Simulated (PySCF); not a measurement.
Gas-phase reaction: TeF₄ + H₂ → H₂Te + 4 F

Energies from PySCF, thermal terms from the rigid-rotor harmonic-oscillator model, ideal gas at 1 bar. † marks an energy on the PBE0/def2-TZVP geometry and frequencies; other levels use their own. CCSD(T) freezes the core. Open shells (unrestricted): F (multiplicity 2, electronic degeneracy 6); the rest are closed-shell singlets. Spin-orbit splitting is ignored; it lowers the true energy and changes the entropy of F. B3LYP is the form with VWN-RPA correlation. Te: scalar-relativistic def2 core potential, no spin-orbit coupling. CCSD(T) isn't extrapolated to the basis-set limit; its ΔH°(298 K) is 1086.5 kJ in def2-SVP and 1261.3 kJ in def2-TZVPP. The harmonic model lacks anharmonicity and excited electronic states, which grow with temperature; levels with a mode under 35 cm⁻¹ are left out.

ΔH° and ΔS° at 298 K: B3LYP/def2-TZVP† 1312 kJ, 412 J/K; BLYP/def2-TZVP† 1388 kJ, 412 J/K; CCSD(T)/def2-TZVPP† 1261 kJ, 412 J/K; HF/def2-TZVP† 722 kJ, 412 J/K; PBE/def2-SVP 1364 kJ, 404 J/K.

Task: With the heat capacities included, give log10 K (1 bar) at 600, 1000, 1200, 1600, 2000 K from B3LYP/def2-TZVP†, BLYP/def2-TZVP†, CCSD(T)/def2-TZVPP†, HF/def2-TZVP†, PBE/def2-SVP.

Result: 
| T (K) | B3LYP/def2-TZVP† | BLYP/def2-TZVP† | CCSD(T)/def2-TZVPP† | HF/def2-TZVP† | PBE/def2-SVP |
|---|---|---|---|---|---|
| 600 | -92.8 | -99.3 | -88.3 | -41.4 | -97.7 |
| 1000 | -47.1 | -51.1 | -44.4 | -16.3 | -50.3 |
| 1200 | -35.7 | -39.0 | -33.5 | -10.0 | -38.4 |
| 1600 | -21.5 | -23.9 | -19.8 | -2.2 | -23.6 |
| 2000 | -12.9 | -14.9 | -11.6 | 2.5 | -14.7 |
